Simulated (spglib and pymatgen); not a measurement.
Sc(CoSi)₂ in I4/mmm

```cif
data_Co4Sc2Si4
_chemical_formula_sum 'Sc2 Co4 Si4'
_space_group_name_H-M_alt 'I4/mmm'
_space_group_IT_number 139
_space_group_name_Hall '-I 4 2'
_cell_length_a 3.74922
_cell_length_b 3.74922
_cell_length_c 9.53908
_cell_angle_alpha 90.000
_cell_angle_beta 90.000
_cell_angle_gamma 90.000
loop_
_atom_site_label
_atom_site_type_symbol
_atom_site_symmetry_multiplicity
_atom_site_Wyckoff_symbol
_atom_site_fract_x
_atom_site_fract_y
_atom_site_fract_z
_atom_site_occupancy
Sc1 Sc 2 a 0.00000 0.00000 0.00000 1
Co1 Co 4 d 0.00000 0.50000 0.25000 1
Si1 Si 4 e 0.00000 0.00000 0.37528 1
```

Task: Describe the stacking of atomic layers parallel to (100) and the surface mesh of an ideal cut.

Result: Surface mesh 3.749 Å × 9.539 Å, angle 90.0°, area 35.76 Å². The stacking repeats (up to a lateral shift) every 1.875 Å. Layers (atoms within 0.1 Å grouped), per mesh:

| layer | height (Å) | atoms | gap to next (Å) |
|---|---|---|---|
| 1 | 0.00 | Co2 Sc Si2 | 1.87 |

Coordinates from mp-4131 of the Materials Project (computed, not measured). By spglib and pymatgen, symprec 0.01 Å.
